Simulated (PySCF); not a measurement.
Gas-phase reaction: 3 SnHCl + 6 H → SnHCl3 + 2 SnH4

Energies from PySCF (xtb for GFN2), thermal terms from the rigid-rotor harmonic-oscillator model, ideal gas at 1 bar. † marks an energy on the PBE0/def2-TZVP geometry and frequencies; other levels use their own. Open shells (unrestricted): H (multiplicity 2); the rest are closed-shell singlets. GFN2 has no spin-polarisation term. Sn: scalar-relativistic def2 core potential, no spin-orbit coupling. SnHCl, SnHCl3: computed as isolated molecules; such fragments, hydroxides, amides, oligomers or adducts are transient or little studied in the gas.

GFN2-xTB gives ΔH°(298 K) = -1263 kJ.

Problem. What do BLYP/def2-TZVP†, M06-2X/def2-TZVP†, ωB97M-V/def2-TZVP† give?

Solution. BLYP/def2-TZVP†: -1279 kJ; M06-2X/def2-TZVP†: -1367 kJ; ωB97M-V/def2-TZVP†: -1405 kJ. For scale, ΔH°(298 K) is -1263 kJ at this level, -1405 kJ at ωB97M-V/def2-TZVP†, and runs from -1534 to -1090 kJ over the 18 levels computed († marks an energy on the PBE0/def2-TZVP geometry).
